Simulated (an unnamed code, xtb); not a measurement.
Pulling on the Mg1–I3 bond in FIMg (SMILES [F][Mg][I]) (multiplicity 1 held, fragments rigid). Energies count from the point at 2.532 Å.
Geometry at that point (charge 0, multiplicity 1):
```xyz
3

Mg     0.00000     0.00000    -1.60063
F      0.00000     0.00000    -3.35144
I      0.00000     0.00000     0.93152
```

Active spaces are followed from a long bond inwards. Levels need not reach the same state.

Cores are frozen in the correlated methods. Filled d and f shells under p-block atoms count as core.

The values were computed with the unnamed code; xtb for the GFN methods. Values without a source in brackets are computed. In def2 rows elements past Kr take small-core potentials, without spin–orbit coupling. The GFN methods have no spin term and hold the electronic entropy of 300 K.

Predict the energy at R = 8.103 Å from GFN2-xTB.

64.2 kcal/mol

What is the computed energy at R = 8.103 Å (FIC-MRCISD+Q on CASSCF(6,4)/def2-SVPD)?

79.2 kcal/mol

What energy at R = 8.103 Å does CASSCF(6,4)/def2-SVPD give?

70.0 kcal/mol

Doubts at one or more of the structures used: active orbitals that take no part (CASSCF(6,4)/def2-SVPD, FIC-MRCISD+Q on CASSCF(6,4)/def2-SVPD).
